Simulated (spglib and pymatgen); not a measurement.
Space group Fm-3m (No. 225); a = 5.6970 Å, b = 5.6970 Å, c = 5.6970 Å, α = 90.00°, β = 90.00°, γ = 90.00°

| atom | site | symmetry | x | y | z |
|---|---|---|---|---|---|
| Pm | 4a | m-3m | 0.0000 | 0.0000 | 0.0000 |
| S | 4b | m-3m | 0.5000 | 0.5000 | 0.5000 |

Problem. List the strongest reflections for Cu Kα radiation (λ = 1.54184 Å).

Solution. Simulated powder pattern, Cu Kα, λ = 1.54184 Å (kinematic, ideal powder, no thermal factors, no anomalous dispersion; the 30 strongest lines at most, above 1 %, up to 2θ = 90°):

```csv
2θ (°),I/Imax (%),hkl
27.11,75,(111)
31.41,100,(200)
45.01,72,(220)
53.33,37,(311)
55.91,25,(222)
65.54,11,(400)
72.29,15,(331)
74.48,32,(420)
83.05,24,(422)
89.36,12,(511)+(333)
```

Structure: Materials Project mp-1232235, relaxed with DFT. (spglib and pymatgen; tolerance 0.01 Å.)
